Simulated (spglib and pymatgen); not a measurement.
**Sr₂WO₅ in Pnma**

Space group Pnma (No. 62); a = 7.2200 Å, b = 5.5522 Å, c = 10.9794 Å, α = β = γ = 90.00°

```csv
atom,site,symmetry,x,y,z
Sr,4c,.m.,0.0197,0.2500,0.2175
Sr,4c,.m.,0.1797,0.7500,0.4153
W,4c,.m.,0.1865,0.7500,0.0643
O,8d,1,0.1604,0.0015,0.6104
O,4a,-1,0.0000,0.0000,0.0000
O,4c,.m.,0.2260,0.2500,0.3958
O,4c,.m.,0.0395,0.7500,0.2046
```

**Question.** How many optical modes are there at Γ, of which symmetry, and which show in IR and Raman spectra?

**Answer.** Point group mmm, 32 atoms in the primitive cell, 96 modes. Γ = 13Ag + 8B1g + 13B2g + 8B3g + 11Au + 16B1u + 11B2u + 16B3u. Acoustic: B1u + B2u + B3u. IR active: 15B1u + 10B2u + 15B3u. Raman active: 13Ag + 8B1g + 13B2g + 8B3g. Silent: 11Au. (Labels as in phonopy's character tables, standard setting.)

The structure is the DFT-relaxed one (GGA, GGA+U or r2SCAN) of Materials Project entry mp-772676. (spglib and pymatgen; tolerance 0.01 Å.)
